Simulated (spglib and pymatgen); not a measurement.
```cif
data_Ho20Tl12
_chemical_formula_sum 'Ho20 Tl12'
_space_group_name_H-M_alt 'I4/mcm'
_space_group_IT_number 140
_space_group_name_Hall '-I 4 2c'
_cell_length_a 8.01023
_cell_length_b 8.01023
_cell_length_c 14.36084
_cell_angle_alpha 90.000
_cell_angle_beta 90.000
_cell_angle_gamma 90.000
loop_
_atom_site_label
_atom_site_type_symbol
_atom_site_symmetry_multiplicity
_atom_site_Wyckoff_symbol
_atom_site_fract_x
_atom_site_fract_y
_atom_site_fract_z
_atom_site_occupancy
Ho1 Ho 16 l 0.33924 0.16076 0.15140 1
Ho2 Ho 4 c 0.00000 0.00000 0.00000 1
Tl1 Tl 8 h 0.13524 0.36476 0.00000 1
Tl2 Tl 4 a 0.00000 0.00000 0.25000 1
```

Problem. What layers does a cut along (100) meet, and what is the surface unit cell?

Solution. Surface mesh 8.010 Å × 14.361 Å, angle 90.0°, area 115.03 Å². The stacking repeats (up to a lateral shift) every 4.005 Å. Layers (atoms within 0.1 Å grouped), per mesh:

| layer | height (Å) | atoms | gap to next (Å) |
|---|---|---|---|
| 1 | 0.00 | Ho4 | 0.20 |
| 2 | 0.20 | Tl2 | 1.08 |
| 3 | 1.29 | Ho2 Tl2 | 1.08 |
| 4 | 2.37 | Tl2 | 0.20 |
| 5 | 2.58 | Ho4 | 1.43 |

Structure: Materials Project mp-1212214, relaxed with DFT. (spglib and pymatgen; tolerance 0.01 Å.)
